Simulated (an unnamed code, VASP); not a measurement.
**Cross-check of GaSn between VASP and the unnamed code**

Wanted: the spread between two codes on one cell, functional and k mesh. The cell is generated by rule, not measured, and may not be a known phase. The cell is taken from a series of runs on this material, whose earlier steps may have relaxed, scaled, displaced or heated it; both programs get it as it stands.

Program: the unnamed code. Level of theory: plane waves, with VASP 6.6.1 beside it; PBEsol. Results are calculated unless marked as measured.

## (1) Set-up

The structure is hexagonal, space group P-6m2 (No. 187). The conventional cell has a = 4.158 Å, b = 4.158 Å, c = 3.251 Å, α = 90.00°, β = 90.00°, γ = 120.00°. Ga has 6 Sn at 2.90 Å nearest. Sn has 6 Ga at 2.90 Å nearest. Farther neighbours are not listed.

## (2) the unnamed code: relaxation of cell and atoms, PBEsol

Unnamed-code runs on norm-conserving files, of PseudoDojo where its log says so.

The relaxed volume is the usual yardstick between codes: in a stiff, nearly cubic crystal its relative difference is about their pressure difference at one cell divided by the bulk modulus.

The input, input.yaml:

```yaml
crystal:
  lattice:
    - [4.1578536332, -2.8515e-06, 0.0]
    - [-2.0789243471, 3.6008082973, 0.0]
    - [0.0, 0.0, 3.2513211633]
  atoms:
    - { symbol: Ga, position: [0.0, 0.0, 0.0] }
    - { symbol: Sn, position: [0.3333333333, 0.6666666667, 0.5] }
kpoints:
  mp_grid: { grid: [10, 10, 12] }
hamiltonian:
  xc: pbesol
  pseudopotentials: { kind: nc }
scf:
  occupations: { method: methfessel_paxton, width: 0.15 }
output:
  forces: true
  stress: true
  eigenvalues: true
relax:
  adjacent_minimum: "off"
  f_tol: 0.001
  max_steps: 60
  cell: { stress_tol: 0.01 }
```

Command:

```sh
$ dft run input.yaml --threads 8 --pin off --max-ram 14336MiB --backend cpu --events-out ev --progress --plain --runs-dir out
```

Numbers of over 12 decimals in the logs are rounded to 6 here.

Output:

```text
Engine: dft, aarch64-unknown-linux-gnu
Pseudopotentials: kind: nc
Pseudopotential: Ga, nc, valence charge 13, recommended cutoff 1088.45545 eV (normal), Ga.nc.paw (PseudoDojo's, or run here from an input of PseudoDojo's: the run reads no file of this project's for it)
Pseudopotential: Sn, nc, valence charge 14, recommended cutoff 979.609905 eV (normal), Sn.nc.paw (PseudoDojo's, or run here from an input of PseudoDojo's: the run reads no file of this project's for it)
Functional definition: PBEsol
  exchange = pbesol_x
  correlation = pbesol_c
Crystal: 2 atoms, lattice volume = 48.678 Å³
Basis set: ecut = 1088.45545 eV, 3977 PW (Γ), exchange–correlation on 90×90×72 points (8 copies of the dense FFT grid, shifted against one another)
Bands: 18, of which v1, the nominal top of the filled ones, is band 14 counted from 1 (13 counted from 0)
Symmetry: 12 space group operations
Space group: P-6m2 (ITA 187), of the structure as read, at distance tolerance 3.7e-5 Å
k-points: 98 of 1200 (time reversal used)
Non-local potential: Ga, projectors of the file, l = 0: 2, l = 1: 2, l = 2: 2
Non-local potential: Sn, projectors of the file, l = 0: 2, l = 1: 2, l = 2: 2, l = 3: 2
Initial density: superposition of atomic densities (chi_scale 0.1, normalization cell, long waves kept (reshape's long-wave potential 0.00 eV rms))
Initial wavefunctions: pseudopotential atomic-orbital guess
Functional: x = pbesol(κ = 0.804, μ = 0.123457), c = pbesol(β = 0.046)
SCF iter   1: F=—  HF=-4217.947361 eV  |F-HF|=—  |Δ(HF+E_count)|=         —  Δρ=1.91e-2  dr2=2.45e-1  ethr=3.10e-3  ⟨swp⟩=5.0  Hψ=7884  notcnv=0
preconditioner: auto → none  [metal: Δε(μ)=0.022 eV  Ē_g=18.588 eV  σ=0.150 eV  W_gap=0.13  n_scr=8 (ndim 8)  ℏωp=27.7 eV  f_vac=0.000  D(μ)=1.08/eV (n_scr^D=8)  sad-step TF]
SCF iter   2: F=—  HF=-4217.894071 eV  |F-HF|=—  |Δ(HF+E_count)|=   5.33e-2  S|Δr|=    0.00e0  Δρ=1.20e-2  dr2=1.02e-1  ethr=9.09e-4  ⟨swp⟩=1.0  Hψ=2548  notcnv=0
SCF iter   3: F=—  HF=-4217.863843 eV  |F-HF|=—  |Δ(HF+E_count)|=   3.02e-2  S|Δr|=    0.00e0  Δρ=1.31e-3  dr2=7.12e-4  ethr=3.76e-4  ⟨swp⟩=2.4  Hψ=3185  notcnv=0
SCF iter   4: F=—  HF=-4217.863745 eV  |F-HF|=—  |Δ(HF+E_count)|=   9.85e-5  S|Δr|=    0.00e0  Δρ=5.67e-4  dr2=1.26e-4  ethr=2.64e-6  ⟨swp⟩=2.0  Hψ=2587  notcnv=0  defer=3
SCF iter   5: F=—  HF=-4217.863714 eV  |F-HF|=—  |Δ(HF+E_count)|=   3.06e-5  S|Δr|=    0.00e0  Δρ=1.11e-4  dr2=4.60e-6  ethr=4.66e-7  ⟨swp⟩=2.0  Hψ=2555  notcnv=0  defer=3
SCF iter   6: F=—  HF=-4217.863706 eV  |F-HF|=—  |Δ(HF+E_count)|=   8.19e-6  S|Δr|=    0.00e0  Δρ=2.43e-5  dr2=1.71e-7  ethr=1.70e-8  ⟨swp⟩=2.8  Hψ=2723  notcnv=0  defer=30
SCF iter   7: F=-4217.863706 eV  HF=-4217.863706 eV  |F-HF|=1.16e-9  |Δ(HF+E_count)|=   1.13e-7  S|Δr|=    0.00e0  Δρ=2.85e-6  dr2=4.69e-9  ethr=3.70e-10  ⟨swp⟩=6.6  Hψ=7816  notcnv=0
SCF 1 converged in 7 iterations: F = -4217.863706 eV  dr2 = 4.69e-9
relax step   1: F+E_penalty+E_count = -4217.86370610 eV  Δ(F+E_penalty+E_count) = +0.000e0 eV  max|allowed force component| = 1.203e-16 eV/Å  Δτ_max = 0.0000 Å  P = +0.246 GPa  Ω = 48.678 Å³  (7 SCF iters, dr2 threshold 1.00e-7 eV, accepted)
[...]
relax step   2: F+E_penalty+E_count = -4217.86565841 eV  Δ(F+E_penalty+E_count) = -1.952e-3 eV  max|allowed force component| = 1.110e-16 eV/Å  Δτ_max = 0.0000 Å  P = -0.137 GPa  Ω = 48.926 Å³  energy of the carried Pulay correction = -4.792e-5 eV  (4 SCF iters, dr2 threshold 2.00e-7 eV, accepted)
[...]
relax step   9: F+E_penalty+E_count = -4217.87411681 eV  Δ(F+E_penalty+E_count) = -5.615e-6 eV  max|allowed force component| = 2.035e-16 eV/Å  Δτ_max = 0.0000 Å  P = -0.000 GPa  Ω = 48.469 Å³  energy of the carried Pulay correction = +3.327e-5 eV  (3 SCF iters, dr2 threshold 2.59e-9 eV, accepted)
[...]
relax step  10: F+E_penalty+E_count = -4217.87438727 eV  Δ(F+E_penalty+E_count) = -2.705e-4 eV  max|allowed force component| = 1.758e-16 eV/Å  Δτ_max = 0.0000 Å  P = +0.020 GPa  Ω = 48.469 Å³  stress off target by 7.08e-2 GPa  SCF on the basis re-selected at this cell (its energy is not comparable with the rows above)  (6 SCF iters)
[...]
relax step  11: F+E_penalty+E_count = -4217.87439106 eV  Δ(F+E_penalty+E_count) = -3.789e-6 eV  max|allowed force component| = 1.226e-16 eV/Å  Δτ_max = 0.0000 Å  P = +0.001 GPa  Ω = 48.480 Å³  energy of the carried Pulay correction = -1.916e-6 eV  (3 SCF iters, dr2 threshold 1.25e-8 eV, accepted)
[...]
relax step  12: F+E_penalty+E_count = -4217.87439301 eV  Δ(F+E_penalty+E_count) = -1.955e-6 eV  max|allowed force component| = 1.226e-16 eV/Å  Δτ_max = 0.0000 Å  P = +0.001 GPa  Ω = 48.480 Å³  stress off target by 2.06e-3 GPa  SCF on the basis re-selected at this cell (its energy is not comparable with the rows above)  (4 SCF iters)
basis re-selected at this cell: Δ(F+E_penalty+E_count) = -1.955e-6 eV, ΔP = +0.000 GPa vs the last step (what re-selecting the basis moved, of the pressure what is left beyond the Pulay correction that the steps carried, after the strain that the cell walked since its last selection, with what the two solves' SCF thresholds leave and, on support functions, any second-order correction that the steps lacked; it is no m [...]
SCF converged after 4 iterations
Stability not checked: this state was not tested for a lower state beside it, because cold or Methfessel-Paxton smearing, or corrected tetrahedra, fill the levels in a way that the test cannot read (fill_not_monotonic; see scf.lower_state_search)
Free energy (F): -4217.874393 eV
Harris-Foulkes:  -4217.874393 eV  (|F-HF|=0.00e0)
Internal energy: -4217.874866 eV  (E = F + TS)
E sigma→0 (E₀):  -4217.874511 eV
Entropy (-TS):   0.000473 eV (0.236 meV/atom)
Fermi energy:    10.038937 eV
--- Per-component energies (eV) ---
  E_band       = -122.689931
  E_kinetic    = 2978.434580
  E_local      = -2491.987629  (includes V_loc(G=0)·N_el)
  E_nonlocal   = -2096.446867
  E_hartree    = 1096.591266
  E_xc         = -1157.634809
  E_vxc        = -705.872527  (∫ρ·V_xc dr)
  E_ewald      = -2546.831407
  E_smearing   = 0.000473  (= −TS)
  E_closure    = -0.000000  (closes the sum)
  Σ components = -4217.874393   (vs F -4217.874393, Δ=0.00e0)
--- Forces (eV/Å), atoms counted from 1 ---
  atom   1  Ga    -0.00000000    -0.00000000    -0.00000000
  atom   2  Sn     0.00000000     0.00000000     0.00000000
  max |Σ_I F_I| component: 5.55e-17 eV/Å
--- Stress (GPa, compression-positive) ---
        0.000398      -0.000000       0.000000
       -0.000000       0.000398       0.000000
        0.000000       0.000000       0.002062
  P = ⅓ Tr σ = 0.0010 GPa (0.010 kbar)
--- Band table (eV; the first three rows and the last of 98) ---
  k-point 0: bands = [... 10 lower, -0.9708, 10.2150, 10.3057, 10.3057, 11.9440, 13.8242, 13.8242, 15.8471]
  k-point 1: bands = [... 10 lower, -0.8750, 9.7957, 10.4087, 10.4087, 11.5586, 13.8887, 13.8887, 16.4696]
  k-point 2: bands = [... 10 lower, -0.5866, 8.4680, 10.7144, 10.7144, 11.4732, 14.0694, 14.0694, 16.7230]
  k-point 97: bands = [... 10 lower, 4.6847, 5.6036, 6.7076, 6.9173, 9.5720, 10.1815, 18.1347, 18.3150]
--- Relaxed structure (10 steps of the walk, 7 accepted, 2 SCFs on fresh bases) ---
  F+E_penalty+E_count = -4217.87439301 eV   max|allowed force component| = 1.226e-16 eV/Å   (the final SCF, on the basis selected at the relaxed cell)
  cell:  # Å, volume = 48.4797 Å³
    - [4.082126, -2.799581362495342e-6, 0]
    - [-2.041061, 3.535226, 1.0004381350882e-18]
    - [0, 9.033376432752085e-19, 3.359357]
  atoms:
    - { symbol: Ga, position: [0, -2.7755575615628914e-17, 0] }
    - { symbol: Sn, position: [0.333333, 0.666667, 0.500000] }
```

The job ended after 39 s (8 threads of Arm Neoverse V1, shared host; peak memory 0.63 GiB).

In the SCF lines HF is the Harris–Foulkes energy and dr2 the Hartree energy of the density residual, in eV; the loop may stop once dr2 is under the threshold and the program's other checks hold. Hψ counts applications of the Hamiltonian.

## (3) VASP: relaxation of cell and atoms, PBEsol

The same cell, functional, mesh and smearing now go to VASP, with its own data sets.

Lines of VASP's logs that name or quote its potential files are left out.

The input, INCAR:

```
SYSTEM = GaSn
PREC = Accurate
ENCUT = 500
EDIFF = 1E-07
NELM = 120
ISMEAR = 1
SIGMA = 0.15
LREAL = .FALSE.
ALGO = Normal
GGA = PS
NBANDS = 19
LORBIT = 11
LWAVE = .FALSE.
LCHARG = .FALSE.
ISIF = 3
IBRION = 2
NSW = 80
EDIFFG = -0.005
LASPH = .TRUE.
GGA_COMPAT = .FALSE.
NELMIN = 4
KPAR = 2
```

The input, POSCAR:

```
GaSn
1.0
    4.1578540000     -0.0000030000      0.0000000000
   -2.0789240000      3.6008080000      0.0000000000
    0.0000000000      0.0000000000      3.2513210000
Ga Sn
1 1
Direct
    0.0000000000      0.0000000000      0.0000000000
    0.3333333796      0.6666667592      0.5000001538
```

The input, KPOINTS:

```
Automatic mesh
0
Gamma
10 10 12
0 0 0
```

Potentials, in the order of the species: Ga_d and Sn_d (PBE family, release 64).

Command:

```sh
$ mpirun -np 2 vasp_std
```

Output:

```text
[banner, memory and clock lines left out]
running    2 mpi-ranks, on    1 nodes
 distrk:  each k-point on    1 cores,    2 groups
 distr:  one band on    1 cores,    1 groups

 POSCAR found type information on POSCAR GaSn
 POSCAR found :  2 types and       2 ions
|                                                                             |
|               ----> ADVICE to this user running VASP <----                  |
|                                                                             |
|     You enforced a specific xc type in the INCAR file but a different       |
|     [... a line on the potential file left out ...]
|     I HOPE YOU KNOW WHAT YOU ARE DOING!                                     |
|                                                                             |

 LDA part: xc-table for (Slater+PW92), standard interpolation
 POSCAR, INCAR and KPOINTS ok, starting setup
 FFT: planning ... GRIDC
 FFT: planning ... GRID_SOFT
 FFT: planning ... GRID
 WAVECAR not read
 entering main loop
       N       E                     dE             d eps       ncg     rms          rms(c)
DAV:   1     0.161211095355E+03    0.16121E+03   -0.13961E+04  3844   0.231E+03
DAV:   2     0.774086018380E+01   -0.15347E+03   -0.15092E+03  3765   0.406E+02
DAV:   3    -0.709676667356E+01   -0.14838E+02   -0.14736E+02  4199   0.120E+02
DAV:   4    -0.747358956868E+01   -0.37682E+00   -0.37660E+00  4334   0.205E+01
DAV:   5    -0.748506422275E+01   -0.11475E-01   -0.11474E-01  4567   0.348E+00    0.215E+00
DAV:   6    -0.743160269379E+01    0.53462E-01   -0.81775E-02  4712   0.464E+00    0.115E+00
DAV:   7    -0.741546498315E+01    0.16138E-01   -0.31299E-02  5030   0.244E+00    0.204E-01
DAV:   8    -0.741463836374E+01    0.82662E-03   -0.35867E-03  4077   0.784E-01    0.413E-02
DAV:   9    -0.741466366068E+01   -0.25297E-04   -0.24335E-04  4937   0.194E-01    0.186E-02
DAV:  10    -0.741466918928E+01   -0.55286E-05   -0.17858E-05  4246   0.484E-02    0.348E-03
DAV:  11    -0.741466908046E+01    0.10881E-06   -0.26441E-06  4537   0.230E-02    0.104E-03
DAV:  12    -0.741466908565E+01   -0.51850E-08   -0.23486E-07  3543   0.458E-03
   1 F= -.74146691E+01 E0= -.74143527E+01  d E =-.741467E+01
[... from here on, the cycles between the ionic steps are left out ...]
   2 F= -.74157044E+01 E0= -.74152966E+01  d E =-.103530E-02
   3 F= -.74161077E+01 E0= -.74154663E+01  d E =-.143863E-02
  10 F= -.74193066E+01 E0= -.74196517E+01  d E =-.542676E-03
  11 F= -.74198657E+01 E0= -.74201615E+01  d E =-.110175E-02
  12 F= -.74205357E+01 E0= -.74208192E+01  d E =-.670017E-03
  13 F= -.74222922E+01 E0= -.74225416E+01  d E =-.242647E-02
  14 F= -.74246345E+01 E0= -.74248271E+01  d E =-.476882E-02
  15 F= -.74243256E+01 E0= -.74243863E+01  d E =-.445992E-02
  16 F= -.74253453E+01 E0= -.74254855E+01  d E =-.547959E-02
  17 F= -.74253459E+01 E0= -.74254827E+01  d E =-.548020E-02
  18 F= -.74253507E+01 E0= -.74254909E+01  d E =-.476956E-05
 trial-energy change:   -0.000005  1 .order   -0.000005   -0.000007   -0.000004
 step:   0.5831(harm=  0.5831)  dis= 0.00000  next Energy=    -7.425354 (dE=-0.805E-05)
 bond charge predicted
       N       E                     dE             d eps       ncg     rms          rms(c)
DAV:   1    -0.742538752274E+01   -0.36769E-04   -0.63607E-04  4362   0.365E-01    0.335E-02
DAV:   2    -0.742536323203E+01    0.24291E-04   -0.53982E-05  4395   0.121E-01    0.166E-02
DAV:   3    -0.742535524424E+01    0.79878E-05   -0.12617E-05  5205   0.552E-02    0.349E-03
DAV:   4    -0.742535451988E+01    0.72437E-06   -0.11210E-06  4563   0.126E-02    0.974E-04
DAV:   5    -0.742535441393E+01    0.10595E-06   -0.69049E-08  2201   0.344E-03    0.216E-04
DAV:   6    -0.742535441499E+01   -0.10614E-08   -0.16779E-08  1955   0.166E-03
  19 F= -.74253544E+01 E0= -.74254993E+01  d E =-.850130E-05
 curvature:  -0.29 expect dE=-0.107E-05 dE for cont linesearch -0.492E-06
 trial: gam=-0.11365 g(F)=  0.131E-41 g(S)=  0.369E-05 ort = 0.682E-05 (trialstep = 0.311E+00)
 search vector abs. value=  0.249E-05
 reached required accuracy - stopping structural energy minimisation
```

OUTCAR, selected parts (step 3):

```text
ion  position               nearest neighbor table
   1  0.000  0.000  0.000-   2 2.90   2 2.90   2 2.90   2 2.90   2 2.90   2 2.90
   2  0.333  0.667  0.500-   1 2.90   1 2.90   1 2.90   1 2.90   1 2.90   1 2.90

  LATTYP: Found a hexagonal cell.
 ALAT       =     4.1578540000
 C/A-ratio  =     0.7819709398

 Subroutine GETGRP returns: Found 12 space group operations
 (whereof 12 operations were pure point group operations)

The static configuration has the point symmetry D_3h.

 Found     98 irreducible k-points:

   k-points           NKPTS =     98   k-points in BZ     NKDIM =     98   number of bands    NBANDS=     19

   dimension x,y,z NGX =    30 NGY =   30 NGZ =   24
   dimension x,y,z NGXF=    60 NGYF=   60 NGZF=   48

   ENCUT  =  500.0 eV  36.75 Ry    6.06 a.u.   7.58  7.58  5.93*2*pi/ulx,y,z

   NELECT =      27.0000    total number of electrons

 k-points in reciprocal lattice and weights: Automatic mesh
   0.00000000  0.00000000  0.00000000       0.001
   0.10000000 -0.00000000  0.00000000       0.005
   0.20000000 -0.00000000  0.00000000       0.005
   0.30000000 -0.00000000  0.00000000       0.005
   0.40000000  0.00000000  0.00000000       0.005
   0.50000000 -0.00000000  0.00000000       0.003
   0.10000000  0.10000000  0.00000000       0.005
   0.20000000  0.10000000  0.00000000       0.010
   0.30000000  0.10000000  0.00000000       0.010
[...]
0.40000000  0.20000000  0.50000000       0.005
   0.30000000  0.30000000  0.50000000       0.005

 average (electrostatic) potential at core
       1 -63.8887       2-100.4682

 E-fermi :   6.2535

 k-point     1 :       0.0000    0.0000    0.0000
  band No.  band energies     occupation
    ...
      7      -8.5674      2.00000
      8      -8.5674      2.00000
      9      -8.5410      2.00000
     10      -8.5410      2.00000
     11      -4.7597      2.00000
     12       6.4385     -0.07089
     13       6.5169     -0.03241
     14       6.5169     -0.03241
     15       8.1631     -0.00000
     16      10.0389      0.00000
    ...

 k-point     2 :       0.1000   -0.0000    0.0000
  band No.  band energies     occupation
    ...
      9      -8.5423      2.00000
     10      -8.5409      2.00000
     11      -4.6428      2.00000
     12       4.7583      2.00000
     13       6.2035      1.53098
     14       7.7717     -0.00000
     15       8.2888     -0.00000
     16       9.9079      0.00000
     17      10.5664      0.00000
     18      12.2588      0.00000
    ...

 k-point     3 :       0.2000   -0.0000    0.0000
  band No.  band energies     occupation
    ...
      9      -8.5456      2.00000
     10      -8.5406      2.00000
     11      -4.2953      2.00000
     12       3.0151      2.00000
     13       5.6020      2.00000
     14       7.8227     -0.00000
     15       8.6580     -0.00000
     16      10.6441      0.00000
     17      11.8035      0.00000
     18      12.8715      0.00000
    ...

  Total       -0.0062076     -0.0062076      0.0087016     -0.0000000      0.0000000      0.0000000
  in kB       -0.2052605     -0.2052604      0.2877240     -0.0000000      0.0000000      0.0000000
  external PRESSURE =      -0.0409323 kB  Pullay stress =       0.0000000 kB

  energy-cutoff  :      500.00
  volume of cell :       48.45
      direct lattice vectors                 reciprocal lattice vectors
     4.081887854 -0.000002954  0.000000000     0.244984785  0.141441795 -0.000000000
    -2.040940989  3.535019402  0.000000000     0.000000205  0.282883997 -0.000000000
     0.000000000  0.000000000  3.357992494    -0.000000000 -0.000000000  0.297796973

 POSITION                                       TOTAL-FORCE (eV/Angst)
 -----------------------------------------------------------------------------------
      0.00000      0.00000      0.00000        -0.000000     -0.000000      0.000000
      0.00000      2.35668      1.67900         0.000000      0.000000      0.000000
 -----------------------------------------------------------------------------------
    total drift:                               -0.000004     -0.000172     -0.000225

  FREE ENERGIE OF THE ION-ELECTRON SYSTEM (eV)
  ---------------------------------------------------
  free  energy   TOTEN  =        -7.4253544150 eV

  energy  without entropy=       -7.4257889944  energy(sigma->0) =       -7.42549927

 reached required accuracy - stopping structural energy minimisation

 total charge
# of ion       s       p       d       tot
------------------------------------------
    1        1.015   0.603   9.951  11.569
    2        1.238   1.019   9.986  12.243
--------------------------------------------------
tot          2.253   1.622  19.936  23.811

[... 3 further parts left out ...]
```

CONTCAR:

```
GaSn
   1.00000000000000
     4.0818878544600530   -0.0000029535452611    0.0000000000000000
    -2.0409409892787735    3.5350194023209762    0.0000000000000001
     0.0000000000000000    0.0000000000000000    3.3579924936524783
  Ga              Sn
     1     1
Direct
     0.0000000000000000    0.0000000000000000    0.0000000000000000
     0.3333333795999991    0.6666667591999982    0.5000001538000021
```

This run has no spin polarisation. Its electron count is odd, so without a moment it is a metal by construction.

## (4) Differences

Known differences besides the potentials themselves: the cutoff is 1088.46 eV in the unnamed code and 500 eV in VASP; the unnamed code adds a Pulay correction to the stress that steers its cell, VASP none. Total energies have different zeros and are not compared.

Compared:

```
                                         quantity  unnamed  VASP  difference
                                      volume (Å³)   48.48  48.45     +0.05 %
edge a after relaxation, in the typed setting (Å)   4.082  4.082     +0.00 %
edge c after relaxation, in the typed setting (Å)   3.359  3.358     +0.04 %
```

(Continued in part 2 of 2.)

[Lines on the potential files, build, host, timing and source positions are cut from VASP's logs without a mark.]

[Logs are printed without paths, hosts, clocks, repeated set-up lines and the standing remarks that a program may print on its own settings, such as how far it seeks lower states.]

[Hosts, paths, dates, database ids (printed as entryN), source tags and the programs' standing remarks are cut or masked in the printed files.]

[VASP runs that did not converge can be left out without a line of their own.]
